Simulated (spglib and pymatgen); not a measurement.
Yb5Sn3: a form to analyse

An unreduced description of a crystal follows.

```cif
data_Sn6Yb10
_chemical_formula_sum 'Sn6 Yb10'
_space_group_name_H-M_alt 'P 1'
_space_group_IT_number 1
_cell_length_a 9.55209
_cell_length_b 8.12470
_cell_length_c 14.94202
_cell_angle_alpha 35.351
_cell_angle_beta 50.262
_cell_angle_gamma 64.831
loop_
_space_group_symop_operation_xyz
  'x, y, z'
loop_
_atom_site_label
_atom_site_type_symbol
_atom_site_fract_x
_atom_site_fract_y
_atom_site_fract_z
_atom_site_occupancy
Sn1 Sn 0.33623 0.98220 0.48530 1
Sn2 Sn 0.08425 0.98220 0.73728 1
Sn3 Sn 0.46024 0.98220 0.86129 1
Sn4 Sn 0.58425 0.73022 0.23728 1
Sn5 Sn 0.83623 0.23418 0.98530 1
Sn6 Sn 0.96024 0.98220 0.36129 1
Yb1 Yb 0.21024 0.48220 0.61129 1
Yb2 Yb 0.67898 0.69584 0.42891 1
Yb3 Yb 0.89262 0.91968 0.64255 1
Yb4 Yb 0.71024 0.48220 0.11129 1
Yb5 Yb 0.74150 0.26856 0.79367 1
Yb6 Yb 0.24150 0.61744 0.29367 1
Yb7 Yb 0.02786 0.69584 0.08003 1
Yb8 Yb 0.52786 0.04472 0.58003 1
Yb9 Yb 0.39262 0.26856 0.14255 1
Yb10 Yb 0.17898 0.34696 0.92891 1
```

Find the space group, the conventional cell and the occupied Wyckoff positions.

Tetragonal, point group 4/mmm, Pearson symbol tI32; the primitive cell holds 16 atoms. Sites, in one of the equivalent choices of origin:

Space group I4/mcm (No. 140); a = b = 8.125 Å, c = 15.263 Å, α = β = γ = 90.00°

```tsv
atom	site	symmetry	x	y	z
Yb	4c	4/m..	0.0000	0.0000	0.0000
Yb	16l	..m	0.3256	0.1744	0.1432
Sn	4a	422	0.0000	0.0000	0.2500
Sn	8h	m.2m	0.1260	0.3740	0.0000
```

The structure is the DFT-relaxed one (GGA, GGA+U or r2SCAN) of Materials Project entry mp-1188350. By spglib and pymatgen, symprec 0.01 Å.
